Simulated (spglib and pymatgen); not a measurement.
Zr$_{3}$Si$_{2}$ in P4/mbm

```cif
data_Si4Zr6
_chemical_formula_sum 'Zr6 Si4'
_space_group_name_H-M_alt 'P4/mbm'
_space_group_IT_number 127
_space_group_name_Hall '-P 4 2ab'
_cell_length_a 7.10277
_cell_length_b 7.10277
_cell_length_c 3.71374
_cell_angle_alpha 90.000
_cell_angle_beta 90.000
_cell_angle_gamma 90.000
loop_
_atom_site_label
_atom_site_type_symbol
_atom_site_symmetry_multiplicity
_atom_site_Wyckoff_symbol
_atom_site_fract_x
_atom_site_fract_y
_atom_site_fract_z
_atom_site_occupancy
Zr1 Zr 4 h 0.32593 0.17407 0.50000 1
Zr2 Zr 2 a 0.00000 0.00000 0.00000 1
Si1 Si 4 g 0.12185 0.37815 0.00000 1
```

How many optical modes are there at Γ, of which symmetry, and which show in IR and Raman spectra?

Point group 4/mmm, 10 atoms in the primitive cell, 30 modes. Γ = 2A1g + 2A2g + 2B1g + 2B2g + 2Eg + A1u + 3A2u + 2B1u + 6Eu. Acoustic: A2u + Eu. IR active: 2A2u + 5Eu. Raman active: 2A1g + 2B1g + 2B2g + 2Eg. Silent: 2A2g + A1u + 2B1u. (Labels as in phonopy's character tables, standard setting.)

Structure: Materials Project mp-1207024, relaxed with DFT. By spglib and pymatgen, symprec 0.01 Å.
